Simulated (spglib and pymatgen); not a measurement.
# Ga2Fe2Bi2O9 in Pbam

Space group Pbam (No. 55); a = 7.951 Å, b = 8.329 Å, c = 5.975 Å, α = 90.00°, β = 90.00°, γ = 90.00°

| atom | site | symmetry | x | y | z |
|---|---|---|---|---|---|
| Ga | 4h | ..m | 0.3505 | 0.1665 | 0.5000 |
| Fe | 4e | ..2 | 0.0000 | 0.0000 | 0.2553 |
| Bi | 4g | ..m | 0.1687 | 0.3326 | 0.0000 |
| O | 8i | 1 | 0.3714 | 0.2957 | 0.2424 |
| O | 4g | ..m | 0.1460 | 0.0679 | 0.0000 |
| O | 2d | ..2/m | 0.0000 | 0.5000 | 0.5000 |
| O | 4h | ..m | 0.1286 | 0.0914 | 0.5000 |

Task: Do the factor-group analysis of the Γ-point phonons.

Result: Point group mmm, 30 atoms in the primitive cell, 90 modes. Γ = 12Ag + 12B1g + 9B2g + 9B3g + 9Au + 9B1u + 15B2u + 15B3u. Acoustic: B1u + B2u + B3u. IR active: 8B1u + 14B2u + 14B3u. Raman active: 12Ag + 12B1g + 9B2g + 9B3g. Silent: 9Au. (Labels as in phonopy's character tables, standard setting.)

Coordinates from mp-649039 of the Materials Project (computed, not measured). Worked out with spglib and pymatgen to 0.01 Å.
